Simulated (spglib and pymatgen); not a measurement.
Mg2TiO4 in P4₁22

Space group P4₁22 (No. 91); a = b = 5.9801 Å, c = 8.3982 Å, α = β = γ = 90.00°

```json
[
 {"atom": "Mg", "site": "4a", "symmetry": ".2.", "x": "0.0000", "y": "0.2476", "z": "0.0000"},
 {"atom": "Mg", "site": "4c", "symmetry": "..2", "x": "0.2521", "y": "0.2521", "z": "0.3750"},
 {"atom": "Ti", "site": "4b", "symmetry": ".2.", "x": "0.5000", "y": "0.7630", "z": "0.5000"},
 {"atom": "O", "site": "8d", "symmetry": "1", "x": "0.7378", "y": "0.0262", "z": "0.0025"},
 {"atom": "O", "site": "8d", "symmetry": "1", "x": "0.5172", "y": "0.2605", "z": "0.2338"}
]
```

All Mg atoms are moved by 0.15 Å along [001], the rest is kept.

### Question
Which space group has the crystal after this change?

### Answer
Tetragonal, point group 4 (order 4, from 8), Pearson symbol tP28. Sites in one of the equivalent settings:

Space group P4₁ (No. 76); a = b = 5.9801 Å, c = 8.3982 Å, α = β = γ = 90.00°

| atom | site | symmetry | x | y | z |
|---|---|---|---|---|---|
| Mg | 4a | 1 | 0.0000 | 0.2476 | 0.0179 |
| Mg | 4a | 1 | 0.2521 | 0.2521 | 0.3929 |
| Ti | 4a | 1 | 0.5000 | 0.7630 | 0.5000 |
| O | 4a | 1 | 0.7378 | 0.0262 | 0.0025 |
| O | 4a | 1 | 0.2622 | 0.0262 | 0.9975 |
| O | 4a | 1 | 0.5172 | 0.2605 | 0.2338 |
| O | 4a | 1 | 0.7395 | 0.4828 | 0.0162 |

Coordinates from mp-757031 of the Materials Project (computed, not measured). By spglib and pymatgen, symprec 0.01 Å.
